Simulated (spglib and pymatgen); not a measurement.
```cif
data_Al4Au4Sm2
_chemical_formula_sum 'Sm2 Al4 Au4'
_space_group_name_H-M_alt 'P4/nmm :1'
_space_group_IT_number 129
_space_group_name_Hall 'P 4ab 2ab -1ab'
_cell_length_a 4.34611
_cell_length_b 4.34611
_cell_length_c 10.49485
_cell_angle_alpha 90.000
_cell_angle_beta 90.000
_cell_angle_gamma 90.000
loop_
_space_group_symop_operation_xyz
  'x, y, z'
  '-y+1/2, x+1/2, z'
  '-x, -y, z'
  'y+1/2, -x+1/2, z'
  'x+1/2, -y+1/2, -z'
  '-y, -x, -z'
  '-x+1/2, y+1/2, -z'
  'y, x, -z'
  '-x+1/2, -y+1/2, -z'
  'y, -x, -z'
  'x+1/2, y+1/2, -z'
  '-y, x, -z'
  '-x, y, z'
  'y+1/2, x+1/2, z'
  'x, -y, z'
  '-y+1/2, -x+1/2, z'
loop_
_atom_site_label
_atom_site_type_symbol
_atom_site_symmetry_multiplicity
_atom_site_Wyckoff_symbol
_atom_site_fract_x
_atom_site_fract_y
_atom_site_fract_z
_atom_site_occupancy
Sm1 Sm 2 c 0.00000 0.50000 0.24898 1
Al1 Al 2 b 0.50000 0.50000 0.50000 1
Al2 Al 2 c 0.50000 0.00000 0.13200 1
Au1 Au 2 a 0.00000 0.00000 0.00000 1
Au2 Au 2 c 0.50000 0.00000 0.36866 1
```

Q: Which lines does a powder of this crystal give with Mo Kα radiation (λ = 0.71073 Å)?

A: Simulated powder pattern, Mo Kα, λ = 0.71073 Å (kinematic, ideal powder, no thermal factors, no anomalous dispersion; the 30 strongest lines at most, above 1 %, up to 2θ = 45°):

```csv
2θ (°),I/Imax (%),hkl
3.88,10,(001)
11.66,29,(003)
12.19,34,(102)
13.28,10,(110)
13.84,69,(111)
14.99,58,(103)
15.40,100,(112)
18.82,69,(200)
20.52,27,(114)
21.67,30,(105)
22.20,23,(203)
22.49,14,(212)
24.15,32,(213)
26.74,26,(220)
27.04,15,(116)+(221)
27.23,10,(205)
28.86,26,(215)
29.26,10,(223)
30.23,19,(311)+(206)
30.58,11,(117)
31.01,28,(312)
33.94,13,(314)
36.34,9.2,(323)
36.89,18,(208)
38.18,8.6,(400)
38.40,9.7,(316)+(401)
39.75,9.4,(325)
41.07,8.6,(317)
41.73,12,(228)
42.90,12,(420)
```

Coordinates from mp-1078787 of the Materials Project (computed, not measured). By spglib and pymatgen, symprec 0.01 Å.
